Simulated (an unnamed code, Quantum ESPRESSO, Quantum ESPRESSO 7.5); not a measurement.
# Screening and band shifts of Ga2O2, 1 layer

Aim: how Ga2O2, 1 layer screens a field along its normal, and what the field does to its bands.

Calculated with Quantum ESPRESSO 7.5; plane-wave DFT, PBE, GBRV ultrasoft pseudopotentials (geometry and cross-check by the unnamed code with PAW datasets; geometry under PBE).

### Step 1. Starting point

The cell holds 4 atoms: 2 O and 2 Ga. Its edges and angles: a = 2.980 Å, b = 2.980 Å, c = 21.100 Å, α = 90.0°, β = 90.0°, γ = 120.0°. It derives from Ga2O2. Vacuum lies along c.

### Step 2. Geometry from the unnamed code

The geometry comes first, from a plane-wave PAW code, so that the later runs on this slab share one structure.

Input file input.yaml:

```yaml
crystal:
  lattice:
    - [2.9796, 0.0, 0.0]
    - [-1.4898, 2.5804092931, 0.0]
    - [0.0, 0.0, 21.0998328591]
  atoms:
    - { symbol: O, position: [0.3333333333, 0.6666666667, 0.402846793] }
    - { symbol: Ga, position: [0.0, 0.0, 0.4421796368] }
    - { symbol: Ga, position: [0.0, 0.0, 0.5578203632] }
    - { symbol: O, position: [0.3333333333, 0.6666666667, 0.597153207] }
kpoints:
  mp_grid: { grid: [12, 12, 1] }
hamiltonian:
  xc: pbe
scf:
  occupations: { method: fermi_dirac, width: 0.05 }
  convergence: { dr2_threshold: 1.0e-08 }
efield:
  axis: 3
  dipole_correction: true
  ramp_position: 0.97
  ramp_width: 0.04
relax:
  f_tol: 0.01
  cell: { fix: [c, alpha, beta] }
output:
  write_potential: true
  write_density: true
  volumetric_format: npy
```

Run with:

```console
$ dft run input.yaml --threads 4 --pin off --max-ram 8192MiB --backend cpu --events-out ev --progress --plain --runs-dir out
```

Numbers of over 12 decimals in the logs are rounded to 6 here.

Output:

```text
Warning: relax.cell: scf.convergence.dr2_threshold = 1e-8 eV is looser than the 4e-10 eV advised for a relaxation that steers and ends on the stress (1e-10 eV for each atom of the cell: 4). What an SCF threshold leaves in a stress goes as its square root, and in the free energy as the threshold itself, and one threshold admits the most on a small cell: [figures from the program's tests cut] Set scf.convergence.dr2_threshold to 4e-10 eV or tighter. The threshold is an SCF's pass mark: one that does not reach it within its budget of iterations ends unconverged, or closes short of it on a stop that the run arms, and scf.convergence.dr2_threshold's page says what that costs each kind of run
Engine: dft, x86_64-unknown-linux-gnu
Pseudopotentials: kind: paw
Pseudopotential: O, paw, valence charge 6, recommended cutoff 420 eV (normal), O.paw
Pseudopotential: Ga, paw, valence charge 13, recommended cutoff 420 eV (normal), Ga.paw
Functional definition: PBE
  parameter kappa = 0.804
  parameter beta = 0.066725
  exchange = pbe_x(kappa = kappa, mu = beta*pi^2/3)
  correlation = pbe_c(beta = beta)
Crystal: 4 atoms, lattice volume = 162.228 Å³
Basis set: ecut = 420 eV, 3095 PW (Γ), exchange–correlation on 40×40×288 points (8 copies of the dense FFT grid, shifted against one another)
Bands: 23, of which v1, the nominal top of the filled ones, is band 19 counted from 1 (18 counted from 0)
Symmetry: 6 space group operations
k-points: 19 of 144 (time reversal used)
Non-local potential: O, projectors of the file, l = 0: 2, l = 1: 2, l = 2: 1
Non-local potential: Ga, projectors of the file, l = 0: 2, l = 1: 2, l = 2: 3, l = 3: 1
PAW form: soft (Blöchl's): semilocal exchange-correlation on the pseudo side does not see the compensation charge
PAW one-centre angular grid: O, 110 points (default); XC on 64 Gauss nodes
PAW one-centre angular grid: Ga, 590 points (default); XC on 64 Gauss nodes
Initial density: superposition of atomic densities (neutral atoms: chi_scale 0, normalization atom), corrected by the library's trained network
Initial wavefunctions: pseudopotential atomic-orbital guess
Functional: x = pbe(κ = 0.804, μ = 0.219515), c = pbe(β = 0.066725)
SCF iter   1: F=—  HF=-8701.513135 eV  |F-HF|=—  |Δ(HF+E_count)|=         —  Δρ=4.03e-3  dr2=2.85e-2  ethr=1.77e-3  p=-0.000 e·Å  D=-1.37e-6 V/Å  ΔV_dip=0.00 eV  dr2_dipole=1.70e-8  V_vac-E_F(+/−)=6.44/6.44 eV  ⟨swp⟩=7.4  Hψ=2352  notcnv=0
efield: sawtooth ramp at fractional position 0.9700 (set: `efield.ramp_position`, or a place that a band, a saddle search or an elastic batch's reference lends), width 0.0400; the density the first Hamiltonian is built on has a dipole p = -0.000 e·Å; the dipole correction subtracts the counter field D = -1.37e-6 V/Å, which shifts the + side's vacuum level by +0.00 eV against the − side's; the planar-averaged density in the ramp window peaks in size at 1.2e-5 e/Å³
preconditioner: auto → none  [insulator: Δε(μ)=2.368 eV  Ē_g=16.416 eV  σ=0.050 eV  W_gap=1.00  n_scr=14 (ndim 8)  ℏωp=18.0 eV  f_vac=0.679  D(μ)=0.00/eV (n_scr^D=0)  ε∞_Penn≈2.2]
SCF iter   2: F=—  HF=-8701.515280 eV  |F-HF|=—  |Δ(HF+E_count)|=   2.15e-3  Δρ=3.81e-3  dr2=2.95e-2  ethr=7.50e-5  p=0.000 e·Å  D=9.61e-5 V/Å  ΔV_dip=-0.00 eV  dr2_dipole=1.77e-7  V_vac-E_F(+/−)=6.35/6.35 eV  ⟨swp⟩=3.2  Hψ=1072  notcnv=0
SCF iter   3: F=—  HF=-8701.509340 eV  |F-HF|=—  |Δ(HF+E_count)|=   5.94e-3  Δρ=8.28e-4  dr2=8.12e-4  ethr=7.50e-5  p=-0.000 e·Å  D=-6.60e-5 V/Å  ΔV_dip=0.00 eV  dr2_dipole=1.48e-7  V_vac-E_F(+/−)=6.42/6.42 eV  ⟨swp⟩=2.1  Hψ=645  notcnv=0
SCF iter   4: F=—  HF=-8701.509996 eV  |F-HF|=—  |Δ(HF+E_count)|=   6.56e-4  Δρ=1.53e-4  dr2=6.11e-5  ethr=2.14e-6  p=0.000 e·Å  D=3.79e-4 V/Å  ΔV_dip=-0.01 eV  dr2_dipole=4.33e-6  V_vac-E_F(+/−)=6.39/6.40 eV  ⟨swp⟩=2.9  Hψ=894  notcnv=0
SCF iter   5: F=—  HF=-8701.510104 eV  |F-HF|=—  |Δ(HF+E_count)|=   1.09e-4  Δρ=1.60e-4  dr2=1.15e-4  ethr=1.61e-7  p=-0.001 e·Å  D=-9.56e-4 V/Å  ΔV_dip=0.02 eV  dr2_dipole=2.57e-5  V_vac-E_F(+/−)=6.42/6.40 eV  ⟨swp⟩=3.2  Hψ=909  notcnv=0
SCF iter   6: F=—  HF=-8701.510095 eV  |F-HF|=—  |Δ(HF+E_count)|=   9.04e-6  Δρ=4.12e-5  dr2=3.43e-6  ethr=1.61e-7  p=0.000 e·Å  D=1.15e-4 V/Å  ΔV_dip=-0.00 eV  dr2_dipole=3.59e-7  V_vac-E_F(+/−)=6.41/6.41 eV  ⟨swp⟩=1.7  Hψ=477  notcnv=0
SCF iter   7: F=—  HF=-8701.510103 eV  |F-HF|=—  |Δ(HF+E_count)|=   8.07e-6  Δρ=1.28e-5  dr2=1.95e-7  ethr=9.03e-9  p=0.000 e·Å  D=8.11e-7 V/Å  ΔV_dip=-0.00 eV  dr2_dipole=6.23e-10  V_vac-E_F(+/−)=6.41/6.41 eV  ⟨swp⟩=2.9  Hψ=847  notcnv=0
SCF iter   8: F=—  HF=-8701.510104 eV  |F-HF|=—  |Δ(HF+E_count)|=   5.45e-7  Δρ=4.89e-6  dr2=4.43e-8  ethr=5.12e-10  p=0.000 e·Å  D=1.13e-6 V/Å  ΔV_dip=-0.00 eV  dr2_dipole=2.87e-10  V_vac-E_F(+/−)=6.41/6.41 eV  ⟨swp⟩=2.0  Hψ=760  notcnv=0
SCF iter   9: F=-8701.510104 eV  HF=-8701.510104 eV  |F-HF|=2.62e-9  |Δ(HF+E_count)|=   4.96e-9  Δρ=1.42e-6  dr2=2.72e-9  ethr=2.63e-11  p=-0.000 e·Å  D=-5.70e-6 V/Å  ΔV_dip=0.00 eV  dr2_dipole=2.79e-11  V_vac-E_F(+/−)=6.41/6.41 eV  ⟨swp⟩=7.8  Hψ=3447  notcnv=0
SCF 1 converged in 9 iterations: F = -8701.510104 eV  dr2 = 2.72e-9
  greatest PAW one-centre occupation: 0.996 electrons in one spin orbital (limit 2), on the Ga atom at site 2 (counted from 0), in its partial waves of l = 2
relax step   1: F+E_penalty+E_count = -8701.51010396 eV  Δ(F+E_penalty+E_count) = +0.000e0 eV  max|allowed force component| = 7.859e-1 eV/Å  Δτ_max = 0.0000 Å  P = +2.389 GPa  Ω = 162.228 Å³  fix = [c, alpha, beta]  reactions: c +0.322 GPa  (9 SCF iters, accepted)
Crystal: 4 atoms, lattice volume = 173.339 Å³
Basis set: ecut = 420 eV, 3383 PW (Γ), exchange–correlation on 40×40×288 points (8 copies of the dense FFT grid, shifted against one another)
Initial density: handed on by an earlier stage of this run
Initial wavefunctions: those handed on with the density
iter 1 solved again at ethr=2.42e-4 eV; its pass at ethr=3.10e-3 eV (dr2=9.20e-2 eV) is discarded
SCF iter   1: F=—  HF=-8701.696010 eV  |F-HF|=—  |Δ(HF+E_count)|=         —  Δρ=5.90e-3  dr2=9.16e-2  ethr=2.42e-4  p=-0.000 e·Å  D=-4.78e-6 V/Å  ΔV_dip=0.00 eV  dr2_dipole=2.04e-11  V_vac-E_F(+/−)=6.25/6.25 eV  ⟨swp⟩=1.1  Hψ=3043  notcnv=0
[...]
relax step   6: F+E_penalty+E_count = -8701.69214448 eV  Δ(F+E_penalty+E_count) = +2.233e-4 eV  max|allowed force component| = 1.743e-3 eV/Å  Δτ_max = 0.0028 Å  P = +0.011 GPa  Ω = 175.439 Å³  energy of the carried Pulay correction = -7.052e-4 eV  fix = [c, alpha, beta]  reactions: c +0.000 GPa  (7 SCF iters, accepted)
iter 1 solved again at ethr=5.87e-8 eV; its pass at ethr=3.10e-3 eV (dr2=2.23e-5 eV) is discarded
SCF iter   1: F=—  HF=-8701.690839 eV  |F-HF|=—  |Δ(HF+E_count)|=         —  Δρ=1.18e-4  dr2=6.02e-7  ethr=5.87e-8  p=-0.000 e·Å  D=-4.31e-6 V/Å  ΔV_dip=0.00 eV  dr2_dipole=6.83e-10  V_vac-E_F(+/−)=6.05/6.05 eV  ⟨swp⟩=4.1  Hψ=3773  notcnv=0
efield: sawtooth ramp at fractional position 0.9700 (set: `efield.ramp_position`, or a place that a band, a saddle search or an elastic batch's reference lends), width 0.0400; the density the first Hamiltonian is built on has a dipole p = -0.000 e·Å; the dipole correction subtracts the counter field D = -4.31e-6 V/Å, which shifts the + side's vacuum level by +0.00 eV against the − side's; the planar-averaged density in the ramp window peaks in size at 8.2e-6 e/Å³
preconditioner: auto → none  [insulator: Δε(μ)=1.610 eV  Ē_g=16.126 eV  σ=0.050 eV  W_gap=1.00  n_scr=14 (ndim 8)  ℏωp=17.3 eV  f_vac=0.683  D(μ)=0.00/eV (n_scr^D=0)  ε∞_Penn≈2.1]
SCF iter   2: F=—  HF=-8701.692162 eV  |F-HF|=—  |Δ(HF+E_count)|=   1.32e-3  Δρ=5.92e-5  dr2=2.13e-7  ethr=1.58e-9  p=-0.000 e·Å  D=-2.31e-5 V/Å  ΔV_dip=0.00 eV  dr2_dipole=6.36e-9  V_vac-E_F(+/−)=6.05/6.05 eV  ⟨swp⟩=3.2  Hψ=841  notcnv=0
SCF iter   3: F=—  HF=-8701.692779 eV  |F-HF|=—  |Δ(HF+E_count)|=   6.18e-4  Δρ=2.25e-5  dr2=1.04e-6  ethr=5.62e-10  p=0.000 e·Å  D=6.87e-5 V/Å  ΔV_dip=-0.00 eV  dr2_dipole=1.90e-7  V_vac-E_F(+/−)=6.05/6.05 eV  ⟨swp⟩=3.0  Hψ=903  notcnv=0  recentre
SCF iter   4: F=—  HF=-8701.692873 eV  |F-HF|=—  |Δ(HF+E_count)|=   9.34e-5  Δρ=7.34e-6  dr2=1.43e-7  ethr=5.62e-10  p=-0.000 e·Å  D=-3.94e-5 V/Å  ΔV_dip=0.00 eV  dr2_dipole=2.83e-8  V_vac-E_F(+/−)=6.05/6.05 eV  ⟨swp⟩=3.5  Hψ=917  notcnv=0
iter 5 met the thresholds in force, and the SCF goes on: an eigenvalue changes by 9.35 meV, over its tolerance of 3.16 meV (output.eigenvalues, Limitations)
SCF iter   5: F=-8701.692895 eV  HF=-8701.692891 eV  |F-HF|=3.70e-6  |Δ(HF+E_count)|=   1.82e-5  Δρ=1.71e-6  dr2=1.53e-9  ethr=2.63e-11  p=-0.000 e·Å  D=-8.28e-6 V/Å  ΔV_dip=0.00 eV  dr2_dipole=1.97e-11  V_vac-E_F(+/−)=6.05/6.05 eV  ⟨swp⟩=10.6  Hψ=3508  notcnv=0
iter 6 met the thresholds in force, and the SCF goes on: an eigenvalue changes by 3.19 meV, over its tolerance of 3.16 meV (output.eigenvalues, Limitations)
SCF iter   6: F=-8701.692895 eV  HF=-8701.692894 eV  |F-HF|=4.71e-7  |Δ(HF+E_count)|=   3.23e-6  Δρ=4.13e-7  dr2=1.33e-10  ethr=4.03e-12  p=-0.000 e·Å  D=-8.96e-6 V/Å  ΔV_dip=0.00 eV  dr2_dipole=1.77e-13  V_vac-E_F(+/−)=6.05/6.05 eV  ⟨swp⟩=7.3  Hψ=3047  notcnv=0
Mixer restart at iter 6: flushing history
SCF iter   7: F=-8701.692895 eV  HF=-8701.692895 eV  |F-HF|=1.07e-10  |Δ(HF+E_count)|=   4.71e-7  Δρ=2.54e-7  dr2=1.15e-10  ethr=1.00e-12  p=-0.000 e·Å  D=-9.56e-6 V/Å  ΔV_dip=0.00 eV  dr2_dipole=7.01e-12  V_vac-E_F(+/−)=6.05/6.05 eV  ⟨swp⟩=6.2  Hψ=2764  notcnv=0
SCF 7 converged in 7 iterations: F = -8701.692895 eV  dr2 = 1.15e-10
relax step   7: F+E_penalty+E_count = -8701.69289471 eV  Δ(F+E_penalty+E_count) = -7.502e-4 eV  max|allowed force component| = 1.575e-3 eV/Å  Δτ_max = 0.0000 Å  P = +0.014 GPa  Ω = 175.439 Å³  fix = [c, alpha, beta]  reactions: c -0.000 GPa  stress off target by 2.05e-2 GPa on what of the cell is left free  SCF on the basis re-selected at this cell (its energy is not comparable with the rows above)  (7 SCF iters)
basis re-selected at this cell: Δ(F+E_penalty+E_count) = -7.502e-4 eV, ΔP = +0.002 GPa vs the last step (what re-selecting the basis moved, of the pressure what is left beyond the Pulay correction that the steps carried, after the strain that the cell walked since its last selection, with what the two solves' SCF thresholds leave and, on support functions, any second-order correction that the steps lacked; it is no m [...]
WARN: The output density's exchange-correlation potential varies sharply where the density is thin. Do not read a vacuum level from v_tot or v_xc, or from such a field of the output density. On a cell that repeats whose density bears no net charge and no dipole along the vacuum's axis use v_es (v_loc + v_h of the components); under efield.dipole_correction with no amplitude use v_es + v_field, which holds any externa [...]
SCF converged after 7 iterations
an eigenvalue changed by more than its tolerance at an iteration that met the thresholds in force, so the SCF went on 2 times, its first undamped step at iteration 6: the last check found none over its tolerance
Free energy (F): -8701.692895 eV
Harris-Foulkes:  -8701.692895 eV  (|F-HF|=1.07e-10)
Internal energy: -8701.692895 eV  (E = F + TS)
E sigma→0 (E₀):  -8701.692895 eV
Entropy (-TS):   -0.000000 eV (-0.000 meV/atom)
Fermi energy:    -1.768267 eV
Dipole field:    D = -0.000006 V/Å  (p = -0.000006 e·Å, saw-weighted, corrected)
Work function:   Φ+ = 6.0511 eV   Φ− = 6.0510 eV
Levels:          The Fermi level and band energies are counted from a zero that moves with the ramp; work functions are not
--- Per-component energies (eV) ---
  E_band       = -488.113076
  E_kinetic    = 579.560158
  E_local      = -34775.701132  (includes V_loc(G=0)·N_el)
  E_nonlocal   = 952.752868
  E_hartree    = 16981.665681
  E_xc         = -283.283497
  E_vxc        = -301.343462  (∫ρ·V_xc dr)
  E_paw        = -4301.347644  (= ΣΔE_a)
  E_vpaw       = -906.718050  (= ΣTr[D̂ρ^β])
  E_aug_tail   = 0.004683  (compensation charges beyond the density's cutoff)
  E_efield     = 0.000000  (sawtooth field / dipole correction)
  E_vefield    = 0.000046  (∫n·V_field dr)
  E_ewald      = 12144.655989
  E_smearing   = -0.000000  (= −TS)
  E_closure    = 0.000000  (closes the sum)
  Σ components = -8701.692895   (vs F -8701.692895, Δ=0.00e0)
--- Forces (eV/Å), atoms counted from 1 ---
  atom   1  O     -0.00000000    -0.00000000     0.00061580
  atom   2  Ga     0.00000000    -0.00000000    -0.00138610
  atom   3  Ga    -0.00000000    -0.00000000     0.00157532
  atom   4  O      0.00000000    -0.00000000    -0.00080480
  max |Σ_I F_I| component: 2.21e-7 eV/Å
--- Stress (GPa, compression-positive) ---
        0.020509      -0.000000       0.000000
        0.000000       0.020509      -0.000000
        0.000000      -0.000000      -0.000184
  P = ⅓ Tr σ = 0.0136 GPa (0.136 kbar)
--- Band table (eV; the first three rows and the last of 19) ---
  k-point 0: bands = [... 15 lower, -4.6346, -4.5969, -4.5969, -3.2418, -1.0572, 1.8648, 4.0153, 4.0576]
  k-point 1: bands = [... 15 lower, -4.9455, -4.7128, -4.6686, -3.1005, -0.6585, 2.1343, 4.1351, 4.2070]
  k-point 2: bands = [... 15 lower, -5.3621, -4.9214, -4.8606, -2.8920, 0.1924, 2.7367, 4.4803, 4.6536]
  k-point 18: bands = [... 15 lower, -7.2423, -5.1549, -4.7147, -2.6675, 1.0898, 3.0470, 3.9312, 5.2697]
--- Relaxed structure (5 steps of the walk, 5 accepted, 2 SCFs on fresh bases) ---
  F+E_penalty+E_count = -8701.69289471 eV   max|allowed force component| = 1.575e-3 eV/Å   (the final SCF, on the basis selected at the relaxed cell)
  cell:  # Å, volume = 175.4386 Å³
    - [3.098544, 0, 0]
    - [-1.549272, 2.683418, 0]
    - [0, 0, 21.0998328591]
  atoms:
    - { symbol: O, position: [0.333333, 0.666667, 0.405902] }
    - { symbol: Ga, position: [0, -3.700743415524894e-17, 0.440653] }
    - { symbol: Ga, position: [0, -3.700743415524895e-17, 0.559346] }
    - { symbol: O, position: [0.333333, 0.666667, 0.594098] }
```

It took 12 s on 4 threads of Intel Xeon Platinum 8488C (Sapphire Rapids), shared host; peak memory 0.54 GiB; 40 s of CPU time.

The steps of the relaxation:

| step | energy less that of the first step (eV) | largest force component (eV/Å) | pressure (GPa) | volume (Å³) |
| --- | --- | --- | --- | --- |
| 1 | 0.0000 | 0.7859 | 2.39 | 162.23 |
| 2 | -0.1606 | 0.1109 | 0.46 | 173.34 |
| 3 | -0.1625 | 0.0318 | 0.04 | 174.53 |
| 4 | -0.1624 | 0.0022 | -0.03 | 174.74 |
| 5* | -0.1823 | 0.0067 | 0.14 | 174.74 |
| 6 | -0.1820 | 0.0017 | 0.01 | 175.44 |
| 7* | -0.1828 | 0.0016 | 0.01 | 175.44 |

Relaxation steps marked * repeat the geometry before them on a plane-wave basis chosen anew for their cell, so energy and pressure can jump there.

```
cell as run  before  after  change
      a (Å)   2.980  3.099  +4.0 %
      b (Å)   2.980  3.099  +4.0 %
```

The atoms that moved most (Å, along periodic axes as changes of fractional coordinates times the final cell, across vacuum about the mean position):

```csv
atom,dx,dy,dz,length
O1,0.000,0.000,0.064,0.064
O4,0.000,0.000,-0.064,0.064
Ga2,0.000,0.000,-0.032,0.032
Ga3,0.000,0.000,0.032,0.032
```

The relaxed structure:

```cif
data_structure
_symmetry_space_group_name_H-M 'P 1'
_symmetry_Int_Tables_number 1
_cell_length_a 3.0985
_cell_length_b 3.0985
_cell_length_c 21.0998
_cell_angle_alpha 90.000
_cell_angle_beta 90.000
_cell_angle_gamma 120.000
_cell_volume 175.44
loop_
_atom_site_label
_atom_site_type_symbol
_atom_site_fract_x
_atom_site_fract_y
_atom_site_fract_z
_atom_site_occupancy
O1 O 0.33333 0.66667 0.40590 1
Ga2 Ga 0.00000 0.00000 0.44065 1
Ga3 Ga 0.00000 0.00000 0.55935 1
O4 O 0.33333 0.66667 0.59410 1
```

Read from the output:

- free energy: -8701.6929 eV
- Fermi energy: -1.768 eV
- gap by band count: 1.610 eV
- symmetry operations: 6
- dipole along the normal: -5.59e-6 e·Å
- vacuum level at the upper face over a Fermi level inside the gap: 6.051 eV
- vacuum level at the lower face over a Fermi level inside the gap: 6.051 eV

[end of part 1 of 6]

[Logs are printed without paths, hosts, clocks, repeated set-up lines and the standing remarks that a program may print on its own settings, such as how far it seeks lower states.]

[Hosts, paths, dates, database ids (printed as entryN), source tags and the programs' standing remarks are cut or masked in the printed files.]

[Maps of the electrostatic potential energy from the unnamed code leave out the sawtooth potential of an applied field or a dipole correction, so their vacuum need not be flat; planar profiles and work functions include it.]
